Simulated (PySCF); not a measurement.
Gas-phase reaction: 2 B(OCH3)3 = 2 BH2 + 3 O2 + 3 C2H4 + H2

Method: PySCF energies plus ideal-gas RRHO corrections (1 bar). S°(298 K) at PBE0/def2-TZVP differs from the NASA 1993 table for BH2 (+14 J/mol/K); whether the harmonic model or the table's entry is off was not settled. † marks an energy on the PBE0/def2-TZVP geometry and frequencies; other levels use their own. MP2 freezes the core. 6-31G* has spherical d functions here. Open shells (unrestricted): BH2 (multiplicity 2), O2 (multiplicity 3); the rest are closed-shell singlets. B3LYP is the form with VWN-RPA correlation. MP2 isn't extrapolated to the basis-set limit; its ΔH°(298 K) is 2622.5 kJ in def2-SVP and 2648.3 kJ in def2-TZVPP. The harmonic model lacks anharmonicity and excited electronic states, which grow with temperature; levels with a mode under 35 cm⁻¹ are left out. Internal rotation in B(OCH3)3 is treated as a harmonic vibration of one conformer, which makes the entropy rough.

| level | ΔE electronic, kJ | ΔH°(298 K), kJ | ΔS°(298 K), J/K | ΔG°(2500 K), kJ |
|---|---|---|---|---|
| B3LYP/6-31G* | 2654 | 2518 | 977 | 135 |
| BLYP/def2-TZVP† | 2454 | 2320 | 993 | -100 |
| HF/6-31G* | 2449 | 2302 | 1019 | -199 |
| HF/def2-TZVP† | 2374 | 2240 | 993 | -180 |
| M06-2X/def2-TZVP† | 2790 | 2656 | 993 | 236 |
| MP2/def2-SVP† | 2756 | 2622 | 993 | 202 |
| PBE0/def2-TZVP | 2662 | 2528 | 993 | 108 |
| r2SCAN/def2-TZVP† | 2626 | 2492 | 993 | 72 |
| ωB97M-V/def2-TZVP† | 2738 | 2604 | 993 | 184 |
| ωB97X-V/def2-TZVP† | 2694 | 2560 | 993 | 140 |
ΔH° is lowest at HF/def2-TZVP† and highest at M06-2X/def2-TZVP†. No reference value is set beside these.
